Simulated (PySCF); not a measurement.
C2H2BFO2, SMILES O=C1COB1F.

Geometry optimised at B3LYP-D3(BJ)/def2-SVP. The structure was generated by enumeration, and PubChem lists no compound with its InChIKey, so it may never have been made.

Two levels are set side by side: PBE/def2-TZVP (PySCF) and ωB97X/def2-TZVP (PySCF). Same geometry, gas phase. Differences are taken from unrounded values.

```
quantity                     ωB97X    PBE  PBE minus ωB97X
---------------------------  -----  -----  ---------------
orbital gap (eV)              9.98   2.63            -7.35
highest occupied level (eV)  -9.99  -6.06             3.94
lowest empty level (eV)      -0.01  -3.43            -3.41
dipole moment (D)             1.87   1.76            -0.10
mean polarisability (bohr³)   38.7   41.0              2.2
```

Without exact exchange PBE keeps part of each electron's self-repulsion, which lifts occupied levels and narrows the gap. Loosely held outer electrons make PBE densities more polarisable. Differences between two approximate levels are no errors against the true value.

Rough cost on one machine, each run with all the roots and properties that it gave: ωB97X against PBE within a factor of 2.
